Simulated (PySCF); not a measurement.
Gas-phase reaction: 2 CH2Cl + C2H6 ⇌ 2 Cl + C4H10 (isobutane)

Method: PySCF energies plus ideal-gas RRHO corrections (1 bar). † marks an energy on the PBE0/def2-TZVP geometry and frequencies; other levels use their own. CCSD(T) freezes the core. Open shells (unrestricted): CH2Cl (multiplicity 2), Cl (multiplicity 2, electronic degeneracy 6); the rest are closed-shell singlets. Spin-orbit splitting is ignored; it lowers the true energy and changes the entropy of Cl. B3LYP is the form with VWN-RPA correlation. CH2Cl: computed as isolated molecules; such fragments, hydroxides, amides, oligomers or adducts are transient or little studied in the gas. CCSD(T) isn't extrapolated to the basis-set limit. The harmonic model lacks anharmonicity and excited electronic states, which grow with temperature; levels with a mode under 35 cm⁻¹ are left out. Internal rotation in C2H6, C4H10 (isobutane) is treated as a harmonic vibration of one conformer, which makes the entropy rough.

| level | ΔE electronic, kJ | ΔH°(298 K), kJ | ΔS°(298 K), J/K | ΔG°(1600 K), kJ |
|---|---|---|---|---|
| B3LYP/def2-TZVP† | -34 | -9 | -91 | 128 |
| CCSD(T)/def2-SVP† | -123 | -99 | -91 | 39 |
| HF/def2-TZVP† | -91 | -66 | -91 | 71 |
| M06-2X/def2-TZVP† | -55 | -31 | -91 | 107 |
| PBE/def2-SVP | -37 | -13 | -96 | 131 |
| PBE0/def2-TZVP | -29 | -5 | -91 | 132 |
| r2SCAN/def2-TZVP† | -10 | 14 | -91 | 151 |
| ωB97X-V/def2-TZVP† | -52 | -28 | -91 | 110 |
ΔH° is lowest at CCSD(T)/def2-SVP† and highest at r2SCAN/def2-TZVP†. No reference value is set beside these.
